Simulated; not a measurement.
Planning a run of the program on BaTiO3 (R3m). The input:

```yaml
crystal:
  lattice:
    - [2.8273666084, 1.6323808724, 2.3183934932]
    - [-2.8273666084, 1.6323808724, 2.3183934932]
    - [0.0, -3.2647617449, 2.3183934932]
  atoms:
    - { symbol: Ba, position: [0.0, 0.0, 0.0] }
    - { symbol: Ti, position: [0.4845, 0.4845, 0.4845] }
    - { symbol: O, position: [0.5086, 0.5086, 0.0175] }
    - { symbol: O, position: [0.0175, 0.5086, 0.5086] }
    - { symbol: O, position: [0.5086, 0.0175, 0.5086] }
kpoints:
  mp_grid: { grid: [10, 10, 10] }
hamiltonian:
  xc: lda
  pseudopotentials: { kind: paw, paw: { folder: soft_1 }, xc_functional: pbe }
scf:
  occupations: { method: fixed }
gw:
  n_empty_bands: 44
  ecut_chi: 110
  qp_bands: [v1, c1]
  qp_kpoints: []
  bse:
    transition_bands: [v3, c3]
    qp_source: scissors
    spin: singlet
    broadening: 0.05
    e_max: 7
    de: 0.05
    n_excitons: 8
    scissors: 1.803
```

```sh
dft run input.yaml --threads 4 --pin off --max-ram 138240MiB --backend cuda --events-out ev --progress --plain --runs-dir out --devices 1 --max-vram 26GiB
```

Question: Estimate wall time and host memory on 1 × NVIDIA H100 80GB HBM3 (shared by 3 runs) with 4 threads of AMD EPYC 7R13 (Zen 3), shared host.

It took 2.7 min; on shared hardware allow 81 s to 5.4 min. Peak host memory was 2.7 GiB. The sizes that set the cost: 1237 plane waves a state, 116 irreducible k points, 64 bands summed, 171 plane waves in the screening, 9000 rows in the electron-hole matrix and 8 SCF cycles.

The kernel grows as the square of the matrix size, and full diagonalisation as its cube.

[Paths, hosts, dates, memory and timing lines, banners, echoed tables and standing remarks are left out of the program output.]

[Logs are printed without paths, hosts, clocks, repeated set-up lines and the standing remarks that a program may print on its own settings, such as how far it seeks lower states.]

[Runs of the session that timed out or met a known fault of the program may be left out.]

[Cells called generated may have been cut or substituted from an entry of the Crystallography Open Database or the Materials Project.]

[Hosts, paths, dates, database ids (printed as entryN), source tags and the programs' standing remarks are cut or masked in the printed files.]
